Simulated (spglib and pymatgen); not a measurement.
Space group Pmmn, origin choice 1 (No. 59); a = 3.062 Å, b = 3.964 Å, c = 7.871 Å, α = 90.00°, β = 90.00°, γ = 90.00°

| atom | site | symmetry | x | y | z |
|---|---|---|---|---|---|
| Ti | 2b | mm2 | 0.0000 | 0.5000 | 0.1041 |
| N | 2a | mm2 | 0.0000 | 0.0000 | 0.0607 |
| F | 2a | mm2 | 0.0000 | 0.0000 | 0.7246 |

**Question.** Decompose the zone-centre vibrations into irreducible representations and say which are IR or Raman active.

**Answer.** Point group mmm, 6 atoms in the primitive cell, 18 modes. Γ = 3Ag + 3B2g + 3B3g + 3B1u + 3B2u + 3B3u. Acoustic: B1u + B2u + B3u. IR active: 2B1u + 2B2u + 2B3u. Raman active: 3Ag + 3B2g + 3B3g. Silent: none. (Labels as in phonopy's character tables, standard setting.)

The structure is the DFT-relaxed one (GGA, GGA+U or r2SCAN) of Materials Project entry mp-1071956. Analysis: spglib and pymatgen, 0.01 Å.
